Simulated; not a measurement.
The crystal is GeH/GeH/GeH (chair multilayer).

The cell holds 12 atoms: 6 Ge and 6 H. Its edges and angles: a = 4.048 Å, b = 4.048 Å, c = 50.200 Å, α = 90.0°, β = 90.0°, γ = 120.0°. Regions: layer 1 (GeH), 4 atoms (2 Ge and 2 H); layer 2 (GeH), 4 atoms (2 Ge and 2 H); layer 3 (GeH), 4 atoms (2 Ge and 2 H). Vacuum lies along c.

```xyz
12
Lattice="4.0482 0.0000 0.0000 -2.0241 3.5059 0.0000 0.0000 0.0000 50.2000" Properties=species:S:1:pos:R:3
Ge    0.0000    2.3373   20.6438
Ge    2.0241    1.1686   19.9096
H     0.0000    2.3373   22.1903
H     2.0241    1.1686   18.3593
Ge    0.0000    2.3373   25.4644
Ge    2.0241    1.1686   24.7356
H     0.0000    2.3373   27.0112
H     2.0241    1.1686   23.1888
Ge    0.0000    2.3373   30.2904
Ge    2.0241    1.1686   29.5562
H     0.0000    2.3373   31.8407
H     2.0241    1.1686   28.0097
```

The structure was relaxed with PBE-D3(BJ). In the band run's own cell and settings the largest force is 0.05 eV/Å. The runs that relaxed it are not among those shown.

Gaps computed with an electronic-structure code without a self-energy: PBE 0.90 eV and HSE06 1.80 eV.

Q: What gap should G0W0 on PBE give (3×3×1 mesh, 571 empty bands, screening to 50 eV, PAW set soft_1 files)?

About 1.52 eV: on its mesh the run moves the gap from 0.88 eV by +0.64 eV. Among the scalar-relativistic levels given, HSE06 is nearest (+0.28 eV). Bands and cutoff are finite, so the gap is not at the basis limit. The miss can reach some tenths of an eV and take either sign; the mesh is an error of its own. The mesh in the plane is coarse for a sheet; gap and any exciton binding can still move on denser ones. The many-body steps are scalar-relativistic: spin-orbit coupling is not in them.

Wall times in the study that this comes from, which may hold more runs than are used here (GeH, 12 atoms, cutoff 420 eV), all on 4 threads of AMD EPYC 9R45 (Zen 5), shared host:

| run | level | k-mesh | empty bands | screening cutoff | frequencies | wall time |
| --- | --- | --- | --- | --- | --- | --- |
| SCF and bands | PBE | 6×6×1 | – | – | – | 4.8 s |
| G0W0 | PBE | 3×3×1 | 571 | 50 eV | contour deformation | 35 s |
| SCF and bands | HSE06 | 3×3×1 | – | – | – | 71 s |

[Paths, hosts, dates, memory and timing lines, banners, echoed tables and standing remarks are left out of the program output.]

[Logs are printed without paths, hosts, clocks, repeated set-up lines and the standing remarks that a program may print on its own settings, such as how far it seeks lower states.]

[Runs of the session that timed out or met a known fault of the program may be left out.]

[Cells called generated may have been cut or substituted from an entry of the Crystallography Open Database or the Materials Project.]

[Hosts, paths, dates, database ids (printed as entryN), source tags and the programs' standing remarks are cut or masked in the printed files.]
